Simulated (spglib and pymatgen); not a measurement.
**LaInNi5 in P6₃/mmc**

```cif
data_In4La4Ni20
_chemical_formula_sum 'La4 In4 Ni20'
_space_group_name_H-M_alt 'P63/mmc'
_space_group_IT_number 194
_space_group_name_Hall '-P 6c 2c'
_cell_length_a 4.95152
_cell_length_b 4.95152
_cell_length_c 19.88642
_cell_angle_alpha 90.000
_cell_angle_beta 90.000
_cell_angle_gamma 120.000
loop_
_atom_site_label
_atom_site_type_symbol
_atom_site_symmetry_multiplicity
_atom_site_Wyckoff_symbol
_atom_site_fract_x
_atom_site_fract_y
_atom_site_fract_z
_atom_site_occupancy
La1 La 2 d 0.66667 0.33333 0.25000 1
La2 La 2 a 0.00000 0.00000 0.00000 1
In1 In 4 f 0.66667 0.33333 0.08500 1
Ni1 Ni 4 f 0.33333 0.66667 0.04747 1
Ni2 Ni 2 b 0.00000 0.00000 0.25000 1
Ni3 Ni 2 c 0.33333 0.66667 0.25000 1
Ni4 Ni 12 k 0.16561 0.33121 0.14783 1
```

**Question.** Describe the stacking of atomic layers parallel to (110) and the surface mesh of an ideal cut.

**Answer.** Surface mesh 8.576 Å × 19.886 Å, angle 90.0°, area 170.55 Å². The stacking repeats (up to a lateral shift) every 2.476 Å. Layers (atoms within 0.1 Å grouped), per mesh:

```json
[
 {"layer": "1", "height (Å)": "0.01", "atoms": "Ni8", "gap to next (Å)": "1.24"},
 {"layer": "2", "height (Å)": "1.25", "atoms": "La4 Ni12 In4", "gap to next (Å)": "1.24"}
]
```

Structure: Materials Project mp-1212410, relaxed with DFT. (spglib and pymatgen; tolerance 0.01 Å.)
